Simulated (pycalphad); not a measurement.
## Phase fractions of Ti-19Ta (at.%)

All values are pycalphad results on the COST 507 light-alloy database (1999) (1 atm), not direct measurements. The database dates from 1999; later assessments differ in places, in temperatures and in the compounds included. Phase fractions are per mole of atoms. Kinetics are ignored, which matters at the lower temperatures.

```tsv
T (K)	LIQUID	BCC_A2	HCP_A3
2175	1.000	-	-
2025	-	(withheld)	-
900	-	(withheld)	(withheld)
750	-	0.227	0.773
600	-	0.202	0.798
```

Problem. What belongs in the gaps?

Solution. 
- 2025, BCC_A2: 1.000
- 900, BCC_A2: 0.447
- 900, HCP_A3: 0.553

BCC_A2 is bcc; HCP_A3 is hcp.
